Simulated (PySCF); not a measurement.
Level of theory: PBE-D3(BJ)/def2-TZVP // B3LYP-D3(BJ)/def2-TZVP in PySCF. Isolated molecules, 0 K electronic values unless said otherwise. 

Reference species (SMILES): `C1[C@H]2C[C@@H]12` (neutral, multiplicity 1).

```yaml
LUMO: 0.96 eV
HOMO: -5.81 eV
```

After one change: the LUMO decreases by 2.78 eV; the HOMO falls by 0.03 eV.

Task: Which change was made? The new species is one of these.
A) `C1=CCC1`
B) `C=CC=C`
C) `C#CCC`
D) `CC1=CC1`

Result: B, `C=CC=C`
